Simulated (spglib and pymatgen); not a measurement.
Space group P2₁/c (No. 14); a = 6.9073 Å, b = 12.5731 Å, c = 12.8252 Å, α = γ = 90.00°, β = 90.54°

| atom | site | symmetry | x | y | z |
|---|---|---|---|---|---|
| K | 4e | 1 | 0.2876 | 0.7941 | 0.0353 |
| Dy | 4e | 1 | 0.2233 | 0.1607 | 0.2477 |
| Dy | 4e | 1 | 0.2740 | 0.4635 | 0.2374 |
| Cl | 4e | 1 | 0.2489 | 0.3148 | 0.3965 |
| Cl | 4e | 1 | 0.4953 | 0.2974 | 0.1748 |
| Cl | 4e | 1 | 0.0088 | 0.3229 | 0.1711 |
| Cl | 4e | 1 | 0.4793 | 0.0745 | 0.3825 |
| Cl | 4e | 1 | 0.0411 | 0.5900 | 0.1182 |
| Cl | 4e | 1 | 0.4409 | 0.0272 | 0.1306 |
| Cl | 4e | 1 | 0.0419 | 0.5591 | 0.3744 |

Treat the ions as point charges K +1, Dy +3, Cl -1: what are the Madelung potentials and the lattice sum per formula unit?

Ewald energy -101.83 eV per KDy2Cl7 (-9825 kJ/mol). Potentials: K (4e) -9.32 V, Dy (4e at 0.223, 0.161, 0.248) -21.34 V, Dy (4e at 0.274, 0.463, 0.237) -21.40 V, Cl (4e at 0.249, 0.315, 0.397) 9.08 V, Cl (4e at 0.495, 0.297, 0.175) 9.85 V, Cl (4e at 0.009, 0.323, 0.171) 9.62 V, Cl (4e at 0.479, 0.074, 0.383) 9.38 V, Cl (4e at 0.041, 0.590, 0.118) 9.34 V, Cl (4e at 0.441, 0.027, 0.131) 9.47 V, Cl (4e at 0.042, 0.559, 0.374) 9.36 V (zero of potential: the cell average). This is the point-charge term alone, without repulsion, polarisation or covalency.

The structure is the DFT-relaxed one (GGA, GGA+U or r2SCAN) of Materials Project entry mp-540942. (spglib and pymatgen; tolerance 0.01 Å.)
